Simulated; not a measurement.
# (SrS)2(CaSe)2 [001] superlattice, started as rocksalt type: phonons and vibrational spectra

How does (SrS)2(CaSe)2 [001] superlattice, started as rocksalt type vibrate, and is this structure a minimum?

Method: DFT PBEsol, scalar-relativistic, plane waves, PAW.

Most raw output is cut from this account.

The structure was built from a prototype and need not be the compound's stable phase.

## Step 1: The structure

The structure is tetragonal, space group P4/nmm (No. 129). The conventional cell has a = 4.221 Å, b = 4.221 Å, c = 11.940 Å, α = 90.00°, β = 90.00°, γ = 90.00°. Nearest to Ca lie 5 Se at 2.98 to 2.99 Å and 1 S at 2.98 Å. Nearest to S lie 1 Ca at 2.98 Å and 5 Sr at 2.98 Å. Nearest to Se lie 5 Ca at 2.98 to 2.99 Å and 1 Sr at 2.98 Å. Sr has 1 Se at 2.98 Å and 5 S at 2.98 Å nearest. Farther neighbours and most contacts between anions are not listed.

## Step 2: Relaxation

Harmonic phonons are second derivatives at a point where the forces vanish, and they are wanted at zero stress, so atoms and cell are relaxed first.

input.yaml

```yaml
crystal:
  lattice:
    - [2.985, 2.985, 0.0]
    - [-2.985, 2.985, 0.0]
    - [0.0, 0.0, 11.94]
  atoms:
    - { symbol: Ca, position: [0.0, 0.0, 0.5] }
    - { symbol: Ca, position: [0.5, 0.5, 0.75] }
    - { symbol: S, position: [0.5, 0.5, 0.0] }
    - { symbol: S, position: [0.0, 0.0, 0.25] }
    - { symbol: Se, position: [0.5, 0.5, 0.5] }
    - { symbol: Se, position: [0.0, 0.0, 0.75] }
    - { symbol: Sr, position: [0.0, 0.0, 0.0] }
    - { symbol: Sr, position: [0.5, 0.5, 0.25] }
kpoints:
  mp_grid: { grid: [6, 6, 2] }
hamiltonian:
  xc: pbesol
scf:
  occupations: { method: gaussian, width: 0.02 }
output:
  forces: true
  stress: true
  eigenvalues: true
  write_density: true
  write_potential: true
  elf: true
  volumetric_format: npy
relax:
  adjacent_minimum: "off"
  f_tol: 0.005
  max_steps: 80
  cell: { stress_tol: 0.05 }
```

Run with:

```sh
$ dft run input.yaml --threads 8 --pin off --max-ram 14336MiB --backend cpu --events-out ev --progress --plain --runs-dir out
```

Run time: 28 s. Hardware: 8 threads of Arm Neoverse N1, shared host; peak memory 0.91 GiB; 3.3 min of CPU time.

The steps of the relaxation:

```csv
step,energy less that of the first step (eV),largest force component (eV/Å),pressure (GPa),volume (Å³)
1,0.0000,0.4071,-1.13,212.78
2,0.0244,0.5367,0.61,205.10
3,-0.0641,0.0537,-0.13,208.09
4,-0.0652,0.0275,-0.02,207.63
5,-0.0655,0.0072,0.01,207.50
6,-0.0655,0.0008,0.00,207.55
7*,-0.0654,0.0008,0.00,207.55
```

Relaxation steps marked * repeat the geometry before them on a plane-wave basis chosen anew for their cell, so energy and pressure can jump there. Relaxation step 2 was tried and not accepted.

The run keeps the 16 symmetry operations that it works with, so distortions that break them were not tested.

```csv
"conventional cell, symmetrised",before,after,change
a (Å),4.221,4.188,-0.8 %
b (Å),4.221,4.188,-0.8 %
c (Å),11.940,11.835,-0.9 %
volume (Å³/atom),26.60,25.94,-2.5 %
```

The atoms that moved most (Å, as changes of fractional coordinates times the final cell):

```csv
atom,dx,dy,dz,length
Se6,0.000,0.000,-0.055,0.055
Se5,0.000,0.000,0.055,0.055
S4,0.000,0.000,0.050,0.050
S3,0.000,0.000,-0.050,0.050
Ca1,0.000,0.000,-0.025,0.025
Ca2,0.000,0.000,0.025,0.025
Sr7,0.000,0.000,0.011,0.011
Sr8,0.000,0.000,-0.011,0.011
```

Final coordinates:

```cif
data_structure
_symmetry_space_group_name_H-M 'P 1'
_symmetry_Int_Tables_number 1
_cell_length_a 4.1876
_cell_length_b 4.1876
_cell_length_c 11.8354
_cell_angle_alpha 90.000
_cell_angle_beta 90.000
_cell_angle_gamma 90.000
_cell_volume 207.55
loop_
_atom_site_label
_atom_site_type_symbol
_atom_site_fract_x
_atom_site_fract_y
_atom_site_fract_z
_atom_site_occupancy
Ca1 Ca 0.00000 0.00000 0.49792 1
Ca2 Ca 0.50000 0.50000 0.75208 1
S3 S 0.50000 0.50000 0.99574 1
S4 S 0.00000 0.00000 0.25426 1
Se5 Se 0.50000 0.50000 0.50466 1
Se6 Se 0.00000 0.00000 0.74534 1
Sr7 Sr 0.00000 0.00000 0.00091 1
Sr8 Sr 0.50000 0.50000 0.24909 1
```

This step gave:

* pressure: 0.001638 GPa
* gap on the k-mesh: 1.981 eV
* volume per atom: 25.94 Å³
* direct gap on mesh: 1.981 eV

Electrostatic potential energy in the ac plane at fractional y = 0.000, with atoms of Ca and S and Se and Sr within 0.2 Å of it. With pseudopotentials it is smooth inside the atoms' cores, unlike the true potential.

Ten even steps from '_' (-61 eV) to '@' (11 eV), each cell a mean:
```
____==##@@@@@@@@@@@@%%##::__
++**%%%%@@@@@@@@@@@@@@%%##++
@@@@@@@@@@@@@@@@@@@@@@@@@@@@
@@@@@@@@@@@@@@@@@@@@@@@@@@@@
####%%@@@@@@@@@@@@@@@@%%####
%%%%**%%@@@@@@@@@@@@@@####%%
%%##**%%@@@@@@@@@@@@@@####%%
####%%@@@@@@@@@@@@@@@@@@####
@@@@@@@@@@@@@@@@@@@@@@@@@@@@
%%@@@@@@@@@@@@@@@@@@@@@@@@%%
==++##%%@@@@@@@@@@@@@@%%**++
__..++##@@@@@@@@@@@@%%##--__
..::++%%@@@@@@@@@@@@%%##==..
****%%@@@@@@@@@@@@@@@@%%##**
@@@@@@@@@@@@@@@@@@@@@@@@@@@@
@@@@@@@@@@@@@@@@@@@@@@@@@@@@
++++##@@@@@@@@@@@@@@@@@@**++
++==++%%@@@@@@@@@@@@@@##====
====**%%@@@@@@@@@@@@@@%%++==
##%%@@@@@@@@@@@@@@@@@@@@%%%%
@@@@@@@@@@@@@@@@@@@@@@@@@@@@
%%%%@@@@@@@@@@@@@@@@@@@@%%%%
..--**%%@@@@@@@@@@@@%%%%++::
____::##%%@@@@@@@@@@%%**____
```
Columns run along a (4.2 Å; values clipped at the 3rd and 97th percentile), rows up along c (11.8 Å). Atoms in or near the plane, at fractional coordinates: Ca at (0.00, 0.50), S at (0.00, 0.25), Se at (0.00, 0.75), Sr at (0.00, 0.00).

ELF in the ac plane at fractional y = 0.000, with atoms of Ca and S and Se and Sr within 0.2 Å of it. It is the smooth field of the valence electrons, not physical close to the nuclei.

Values, 24 rows by 14 columns, each cell a mean:
```
0.48 0.70 0.84 0.66 0.14 0.03 0.04 0.05 0.04 0.04 0.33 0.74 0.82 0.63
0.77 0.72 0.52 0.24 0.04 0.02 0.04 0.04 0.03 0.02 0.09 0.31 0.63 0.74
0.20 0.18 0.13 0.10 0.07 0.05 0.04 0.03 0.04 0.05 0.08 0.11 0.15 0.19
0.67 0.66 0.63 0.56 0.38 0.20 0.07 0.05 0.10 0.24 0.47 0.58 0.64 0.66
0.72 0.76 0.79 0.78 0.68 0.45 0.14 0.09 0.24 0.52 0.74 0.78 0.79 0.75
0.24 0.44 0.75 0.79 0.74 0.55 0.18 0.10 0.31 0.62 0.78 0.79 0.66 0.37
0.33 0.51 0.76 0.79 0.73 0.52 0.17 0.10 0.29 0.59 0.77 0.79 0.69 0.44
0.77 0.79 0.79 0.76 0.61 0.36 0.11 0.06 0.18 0.43 0.69 0.77 0.80 0.78
0.63 0.62 0.57 0.47 0.27 0.12 0.05 0.04 0.07 0.15 0.35 0.51 0.60 0.63
0.20 0.16 0.10 0.07 0.05 0.04 0.04 0.04 0.04 0.04 0.05 0.07 0.12 0.18
0.81 0.75 0.50 0.17 0.02 0.04 0.06 0.07 0.05 0.03 0.05 0.24 0.63 0.78
0.79 0.84 0.80 0.47 0.05 0.04 0.08 0.09 0.06 0.04 0.15 0.60 0.84 0.82
0.82 0.84 0.77 0.40 0.04 0.04 0.08 0.09 0.06 0.03 0.12 0.53 0.83 0.84
0.66 0.58 0.32 0.09 0.02 0.04 0.06 0.07 0.05 0.03 0.03 0.14 0.44 0.61
0.21 0.20 0.17 0.14 0.08 0.05 0.04 0.04 0.04 0.06 0.10 0.15 0.18 0.20
0.78 0.77 0.71 0.61 0.38 0.18 0.05 0.04 0.08 0.22 0.49 0.64 0.74 0.77
0.69 0.78 0.85 0.82 0.67 0.40 0.10 0.05 0.18 0.48 0.75 0.83 0.84 0.75
0.08 0.37 0.82 0.86 0.75 0.49 0.12 0.06 0.24 0.58 0.81 0.86 0.69 0.24
0.42 0.63 0.85 0.85 0.73 0.46 0.12 0.06 0.22 0.55 0.79 0.85 0.79 0.56
0.84 0.84 0.81 0.76 0.57 0.31 0.08 0.05 0.15 0.38 0.67 0.77 0.83 0.84
0.40 0.39 0.35 0.30 0.18 0.09 0.04 0.03 0.05 0.11 0.23 0.31 0.37 0.39
0.40 0.34 0.18 0.07 0.03 0.03 0.03 0.04 0.03 0.03 0.04 0.09 0.25 0.36
0.79 0.83 0.77 0.47 0.08 0.03 0.04 0.05 0.03 0.03 0.19 0.57 0.82 0.82
0.17 0.52 0.85 0.74 0.19 0.04 0.05 0.06 0.04 0.05 0.41 0.80 0.78 0.39
```
Columns run along a (4.2 Å), rows up along c (11.8 Å). Atoms in or near the plane, at fractional coordinates: Ca at (0.00, 0.50), S at (0.00, 0.25), Se at (0.00, 0.75), Sr at (0.00, 0.00).

Valence density in the ac plane at fractional y = 0.000, with atoms of Ca and S and Se and Sr within 0.2 Å of it. It is the smooth field of the valence electrons, not physical close to the nuclei.

Ten steps, logarithmic in the rise over the least value, from '0' (0 e/Å³) to '9' (26 e/Å³), each cell a mean:
```
45420000001245
33210000000123
11000000000001
11100000000011
54210000001234
98421000001268
97421000001258
43210000001123
11100000000011
11000000000001
44210000000134
66420000000256
65410000000256
33100000000023
10000000000000
21100000000011
33210000001233
13321000001232
33321000001233
22110000000122
11000000000001
11000000000011
44310000000234
45420000001344
```
Columns run along a (4.2 Å), rows up along c (11.8 Å). Atoms in or near the plane, at fractional coordinates: Ca at (0.00, 0.50), S at (0.00, 0.25), Se at (0.00, 0.75), Sr at (0.00, 0.00).

In this step the volume went from 26.60 to 25.94 Å³/atom.

## Step 3: Relaxing to small forces for the phonons

Phonons need a cell at rest on their own settings, so the relaxation is repeated with tight tolerances on forces and stress on the k mesh and occupations of the first response run.

input.yaml

```yaml
crystal:
  lattice:
    - [2.9610828207, 2.9610828207, 0.0]
    - [-2.9610828207, 2.9610828207, 0.0]
    - [0.0, 0.0, 11.8354316419]
  atoms:
    - { symbol: Ca, position: [0.0, 0.0, 0.497915463] }
    - { symbol: Ca, position: [0.5, 0.5, 0.752084537] }
    - { symbol: S, position: [0.5, 0.5, -0.004262036] }
    - { symbol: S, position: [0.0, 0.0, 0.254262036] }
    - { symbol: Se, position: [0.5, 0.5, 0.5046620373] }
    - { symbol: Se, position: [0.0, 0.0, 0.7453379627] }
    - { symbol: Sr, position: [0.0, 0.0, 0.000914093] }
    - { symbol: Sr, position: [0.5, 0.5, 0.249085907] }
kpoints:
  mp_grid: { grid: [8, 8, 2] }
hamiltonian:
  xc: pbesol
scf:
  occupations: { method: fixed }
output:
  forces: true
  stress: true
  eigenvalues: true
relax:
  adjacent_minimum: "off"
  f_tol: 0.001
  max_steps: 60
  cell: { stress_tol: 0.01 }
```

Run time: 16 s. Hardware: 8 threads; peak memory 0.89 GiB.

Little changed from the start: no atom moved by 0.005 Å and no cell edge by 0.1 %.

This step gave:

```
pressure           : -9.44e-4 GPa
gap on the k-mesh  : 1.982 eV
direct gap on mesh : 1.982 eV
```

The largest force component left is 0.85 meV/Å and the pressure is -0.001 GPa, within the tolerances set. The cell now holds 25.94 Å³/atom.

## Step 4: Modes at Γ

The zone centre is the only wavevector solved here; it holds the modes that light can see, as far as symmetry allows. The response to a homogeneous field gives the Born charges and the dielectric tensor, and its change with displacement the Raman tensors.

Changes to input.yaml since step 3:

```diff
@@ -21,9 +21,7 @@
 output:
-  forces: true
-  stress: true
   eigenvalues: true
-relax:
-  adjacent_minimum: "off"
-  f_tol: 0.001
-  max_steps: 60
-  cell: { stress_tol: 0.01 }
+phonons:
+  method: dfpt
+  dielectric: true
+  rigid_motions: translations
+  raman: true
```

Elapsed: 12 min, on 8 threads; peak memory 2.7 GiB; 80 min of CPU time.

This step gave:

```yaml
sum_rule_residual_before_enforcement: 2.07e-4 eV/Å²
miss_of_the_charge_sum_rule: 0.04274 e
estimated_error_of_the_dielectric_tensor: 0.02694
estimated_error_of_the_born_charges: 0.02515 e
point_group: 4/mmm
highest_optical_mode_at_the_zone_centre_no_lo_to_term: 235.8 cm⁻¹
lowest_optical_zone_centre_mode: 61.73 cm⁻¹
mean_high_frequency_dielectric_constant: 5.348
largest_born_charge_third_of_the_trace: -2.454 e
mean_static_dielectric_constant: 11.94
top_of_the_zone_centre_spectrum_with_the_field: 276.6 cm⁻¹
```

Without the LO-TO term. Patterns of degenerate modes are one choice out of their space. Modes at Γ, with each element's share of the kinetic energy:

```csv
mode,frequency (cm⁻¹),symmetry,Ca %,S %,Se %,Sr %
1,0.0,acoustic,17,13,33,37
2,0.0,acoustic,17,13,33,37
3,0.0,acoustic,17,13,33,37
4,61.7,Eu,13,10,37,40
5,61.7,Eu,13,10,37,40
6,62.2,Eg,18,11,36,35
7,62.2,Eg,18,11,36,35
8,83.6,Eg,11,10,35,44
9,83.6,Eg,11,10,35,44
10,115.9,A1g,0,0,43,56
11,134.1,A2u,10,4,39,47
12,163.3,A1g,58,30,5,7
13,173.0,Eu,70,0,30,0
14,173.0,Eu,70,0,30,0
15,174.2,A1g,14,0,50,35
16,175.5,Eg,71,0,29,0
17,175.5,Eg,71,0,29,0
18,183.3,A2u,49,36,11,4
19,200.6,Eu,0,77,0,23
20,200.6,Eu,0,77,0,23
21,204.8,Eg,0,79,0,21
22,204.8,Eg,0,79,0,21
23,219.4,A2u,24,47,17,13
24,235.8,A1g,27,70,1,2
```

Displacements in mode 5 (61.7 cm⁻¹), the largest set to 1:
```
Ca1 -0.24 -0.83  0.00
Ca2 -0.24 -0.83  0.00
S3   0.24  0.81  0.00
S4   0.24  0.81  0.00
Se5 -0.29 -1.00  0.00
Se6 -0.29 -1.00  0.00
Sr7  0.29  0.99  0.00
Sr8  0.29  0.99  0.00
```

Displacements in mode 6 (62.2 cm⁻¹), the largest set to 1:
```
Ca1  0.00  0.98  0.00
Ca2  0.00 -0.98  0.00
S3   0.00 -0.86  0.00
S4   0.00  0.86  0.00
Se5  0.00  1.00  0.00
Se6  0.00 -1.00  0.00
Sr7  0.00 -0.93  0.00
Sr8  0.00  0.93  0.00
```

Optical modes at the zone centre, without and with the macroscopic field of the longitudinal modes; each column is sorted by frequency, so a row need not hold one and the same mode. Modes with and without the field, by row:

```csv
rank among optical modes,no field (cm⁻¹),"q along (1, 0, 0) (cm⁻¹)","q along (0, 0, 1) (cm⁻¹)"
1,61.7,61.7,61.7
2,61.7,62.2,61.7
3,62.2,62.2,62.2
4,62.2,62.6,62.2
5,83.6,83.6,83.6
6,83.6,83.6,83.6
7,115.9,115.9,115.9
8,134.1,134.1,135.8
9,163.3,163.3,163.3
10,173,173,173
11,173,174.2,173
12,174.2,175.5,174.2
13,175.5,175.5,175.5
14,175.5,183.3,175.5
15,183.3,184.4,200.6
16,200.6,200.6,200.6
17,200.6,204.8,204.8
18,204.8,204.8,204.8
19,204.8,219.4,217.5
20,219.4,235.8,235.8
21,235.8,276.6,273.7
```

Born charge (rows field, columns displacement) (e), principal values of the symmetric part by kind of site:

```csv
atom,atoms with these values,low,middle,high,mean
Ca1,2,2.23,2.38,2.38,2.33
S3,2,-2.56,-2.40,-2.40,-2.45
Se5,2,-2.37,-2.37,-2.18,-2.30
Sr7,2,2.38,2.38,2.51,2.43
```

In full for Sr7:

```
2.38 0.00 0.00
0.00 2.38 0.00
0.00 0.00 2.51
```

High-frequency dielectric tensor:

```
5.36 0.00 0.00
0.00 5.36 0.00
0.00 0.00 5.33
```

Static dielectric tensor (ions relaxed, fixed cell):

```
11.92  0.00  0.00
 0.00 11.92  0.00
 0.00  0.00 11.98
```

Transverse modes. Lines of the infrared spectrum (strongest = 100):

```csv
position (cm⁻¹),lines merged,relative intensity
62,2,1.2
84,1,0.0
116,1,0.0
134,1,3.8
163,1,0.0
173,1,84
174,1,0.0
176,1,0.0
183,1,86
201,1,100
205,1,0.0
219,1,3.4
236,1,0.0
```

Activity x (w_L - w)^4 (n + 1)/w, 532 nm, 300 K; the tensors are static ones, while 532 nm light lies above the computed direct gap, where resonance would change the heights; modes without the macroscopic field alone. Lines of the Raman spectrum (strongest = 100):

```csv
position (cm⁻¹),lines merged,relative intensity
62,2,41
84,1,4.3
116,1,6.4
134,1,0.0
163,1,100
173,1,0.0
174,1,13
176,1,4.8
183,1,0.0
201,1,0.0
205,1,7.6
219,1,0.0
236,1,91
```

Before it was imposed, the acoustic sum rule was missed by 2.1e-4 eV/Å² and the charge sum rule by 0.043 e. The charge miss is large and points to the mesh or the basis. The lowest optical mode is real, 61.7 cm⁻¹.

The log warns of the k mesh: “the force constants stand on the 8×8×2 k-mesh, whose period is 11.39 times the interband length at k = (0.0000, 0.0000, 0.0000), direct gap 1.982 eV, under 14: take them and everything formed from them as unconverged”.

## Step 5: Isotope substitution, element Ca, natural mass 40.078 amu

An isotope changes the mass and not the force constants, so no new electronic calculation is needed; the shifts show which modes move this element.

The same force constants with the mass of Ca changed from 40.078 to 47.953 u (phonopy, no LO-TO term). Both lists are sorted by frequency; levels can cross, so a row need not hold one and the same mode. Modes under 3 cm⁻¹ are left out. Isotope shifts, by row:

```csv
q,rank,natural mass (cm⁻¹),changed mass (cm⁻¹)
0 0 0,4,61.73,60.97
0 0 0,5,61.73,60.97
0 0 0,6,62.19,61.09
0 0 0,7,62.19,61.09
0 0 0,8,83.57,82.7
0 0 0,9,83.57,82.7
0 0 0,10,115.9,115.8
0 0 0,11,134.1,132.7
0 0 0,12,163.3,153.5
0 0 0,13,173,162.8
0 0 0,14,173,162.8
0 0 0,15,174.2,165.1
0 0 0,16,175.5,165.1
0 0 0,17,175.5,172.9
0 0 0,18,183.3,175
0 0 0,19,200.6,200.6
0 0 0,20,200.6,200.6
0 0 0,21,204.8,204.8
0 0 0,22,204.8,204.8
0 0 0,23,219.4,215.8
0 0 0,24,235.8,231
```

A mode of this element alone would shift by -8.58 %. The highest zone-centre frequency without the field goes from 235.8 to 231.0 cm⁻¹ (-2.0 %). The product of the frequency ratios over all optical modes at Γ is 0.613; the product rule, (m/m′)^(3k/2) (M′/M)^(3/2) with k = 2 such atoms and M the mass of the cell, gives 0.613.

## Step 6: Another isotope, element S, natural mass 32.06 amu

The same for S, from 32.06 to 33.97 u.

A mode of this element alone would shift by -2.85 %. The highest zone-centre frequency without the field goes from 235.8 to 231.2 cm⁻¹ (-1.9 %). The product of the frequency ratios over all optical modes at Γ is 0.851; the product rule, (m/m′)^(3k/2) (M′/M)^(3/2) with k = 2 such atoms and M the mass of the cell, gives 0.851.

## Step 7: Isotope substitution, element Se, natural mass 78.971 amu

The same for Se, from 78.97 to 81.92 u.

The same force constants with the mass of Se changed from 78.971 to 81.917 u (phonopy, no LO-TO term). Both lists are sorted by frequency; levels can cross, so a row need not hold one and the same mode. Modes under 3 cm⁻¹ are left out. Isotope shifts, by row:

```csv
q,rank,natural mass (cm⁻¹),changed mass (cm⁻¹)
0 0 0,4,61.73,61.31
0 0 0,5,61.73,61.31
0 0 0,6,62.19,61.76
0 0 0,7,62.19,61.76
0 0 0,8,83.57,83.05
0 0 0,9,83.57,83.05
0 0 0,10,115.9,114.9
0 0 0,11,134.1,133.1
0 0 0,12,163.3,163.1
0 0 0,13,173,172.1
0 0 0,14,173,172.1
0 0 0,15,174.2,172.6
0 0 0,16,175.5,174.6
0 0 0,17,175.5,174.6
0 0 0,18,183.3,182.9
0 0 0,19,200.6,200.6
0 0 0,20,200.6,200.6
0 0 0,21,204.8,204.8
0 0 0,22,204.8,204.8
0 0 0,23,219.4,218.7
0 0 0,24,235.8,235.7
```

A mode of this element alone would shift by -1.81 %. The highest zone-centre frequency without the field goes from 235.8 to 235.7 cm⁻¹ (-0.0 %). The product of the frequency ratios over all optical modes at Γ is 0.912; the product rule, (m/m′)^(3k/2) (M′/M)^(3/2) with k = 2 such atoms and M the mass of the cell, gives 0.913.

## Step 8: Another isotope, element Sr, natural mass 87.62 amu

The same for Sr, from 87.62 to 85.91 u.

The same force constants with the mass of Sr changed from 87.620 to 85.909 u (phonopy, no LO-TO term). Both lists are sorted by frequency; levels can cross, so a row need not hold one and the same mode. Modes under 3 cm⁻¹ are left out. Isotope shifts, by row:

```csv
q,rank,natural mass (cm⁻¹),changed mass (cm⁻¹)
0 0 0,4,61.73,61.98
0 0 0,5,61.73,61.98
0 0 0,6,62.19,62.4
0 0 0,7,62.19,62.4
0 0 0,8,83.57,83.94
0 0 0,9,83.57,83.94
0 0 0,10,115.9,116.5
0 0 0,11,134.1,134.7
0 0 0,12,163.3,163.4
0 0 0,13,173,173
0 0 0,14,173,173
0 0 0,15,174.2,174.8
0 0 0,16,175.5,175.5
0 0 0,17,175.5,175.5
0 0 0,18,183.3,183.4
0 0 0,19,200.6,201.1
0 0 0,20,200.6,201.1
0 0 0,21,204.8,205.2
0 0 0,22,204.8,205.2
0 0 0,23,219.4,219.6
0 0 0,24,235.8,235.8
```

A mode of this element alone would shift by +0.99 %. The highest zone-centre frequency without the field goes from 235.8 to 235.8 cm⁻¹ (+0.0 %). The product of the frequency ratios over all optical modes at Γ is 1.050; the product rule, (m/m′)^(3k/2) (M′/M)^(3/2) with k = 2 such atoms and M the mass of the cell, gives 1.050.

## Step 9: Results

```json
{
  "space group after relaxation (within 0.01 Å)": "P4/nmm",
  "volume per atom": "25.9 Å³",
  "gap on the k-mesh": "1.98 eV",
  "highest optical mode at the zone centre (no LO-TO term)": "236 cm⁻¹",
  "top of the zone-centre spectrum with the field": "277 cm⁻¹",
  "lowest optical zone-centre mode": "61.7 cm⁻¹",
  "mean high-frequency dielectric constant": "5.35",
  "mean static dielectric constant": "11.9",
  "largest Born charge (third of the trace)": "-2.45 e",
  "imaginary modes at Γ (the only wavevector solved)": "none"
}
```

In words: The structure is stable against zone-centre distortions, since no mode there is imaginary; runs at other wavevectors are not part of this account. Without the field, the optical modes at Γ span 62 to 236 cm⁻¹. The dispersion is not part of this account. The highest mode in this list at Γ, 235.8 cm⁻¹, has its largest share on S (70 % of the kinetic energy). With the macroscopic field of the longitudinal modes the top of the zone-centre spectrum lies at 277 cm⁻¹, against 236 cm⁻¹ without it. Lattice motion raises the mean dielectric constant from 5.348 to 11.94. The strongest infrared line is at 201 cm⁻¹. Averaged over orientations, the strongest Raman line at 532 nm and 300 K is at 163 cm⁻¹. The tensors are the static, non-resonant ones, while 532 nm light (2.33 eV) lies above the computed gap. With the field response the log warns that the k mesh is coarse for the force constants too, so the frequencies may not be converged. The starting cell was built on a prototype and not taken from a measurement, so the phase need not exist. These are harmonic frequencies at zero temperature: anharmonic shifts, linewidths and thermal expansion are left out.

[Logs are printed without paths, hosts, clocks, repeated set-up lines and the standing remarks that a program may print on its own settings, such as how far it seeks lower states.]

[Hosts, paths, dates, database ids (printed as entryN), source tags and the programs' standing remarks are cut or masked in the printed files.]
